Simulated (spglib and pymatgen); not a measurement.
Ba$_{6}$Mg$_{23}$ in Fm-3m

Space group Fm-3m (No. 225); a = 15.1939 Å, b = 15.1939 Å, c = 15.1939 Å, α = 90.00°, β = 90.00°, γ = 90.00°

```csv
atom,site,symmetry,x,y,z
Ba,24e,4m.m,0.0000,0.0000,0.2108
Mg,32f,.3m,0.3770,0.3770,0.3770
Mg,32f,.3m,0.1775,0.1775,0.1775
Mg,24d,m.mm,0.0000,0.2500,0.2500
Mg,4b,m-3m,0.5000,0.5000,0.5000
```

Task: Do the factor-group analysis of the Γ-point phonons.

Result: Point group m-3m, 29 atoms in the primitive cell, 87 modes. Γ = 3A1g + 3Eg + 3T1g + 5T2g + 3A2u + 3Eu + 10T1u + 5T2u. Acoustic: T1u. IR active: 9T1u. Raman active: 3A1g + 3Eg + 5T2g. Silent: 3T1g + 3A2u + 3Eu + 5T2u. (Labels as in phonopy's character tables, standard setting.)

The structure is the DFT-relaxed one (GGA, GGA+U or r2SCAN) of Materials Project entry mp-568512. (spglib and pymatgen; tolerance 0.01 Å.)
